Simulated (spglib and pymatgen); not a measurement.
# Nd₂BC: one structure

Nd2BC: monoclinic, a = 13.3106 Å, b = 3.6802 Å, c = 9.5723 Å, α = 90.00°, β = 131.33°, γ = 90.00°.

Give the spacings of the planes (213) and (012) and the angle between them.

d(213) = 1.584 Å, d(012) = 2.571 Å, angle between normals 22.5°; both lie in the zone [-1 -4 2].

Give the spacings of the planes (122) and (2 3 -1) and the angle between them.

d(122) = 1.544 Å, d(2 3 -1) = 1.206 Å, angle between normals 32.7°; both lie in the zone [-8 5 -1].

Compute d for (-1 0 2) and (3 -1 3) and their interplanar angle.

d(-1 0 2) = 4.443 Å, d(3 -1 3) = 1.409 Å, angle between normals 44.6°; both lie in the zone [291].

The structure is the DFT-relaxed one (GGA, GGA+U or r2SCAN) of Materials Project entry mp-864790. Worked out with spglib and pymatgen to 0.01 Å.
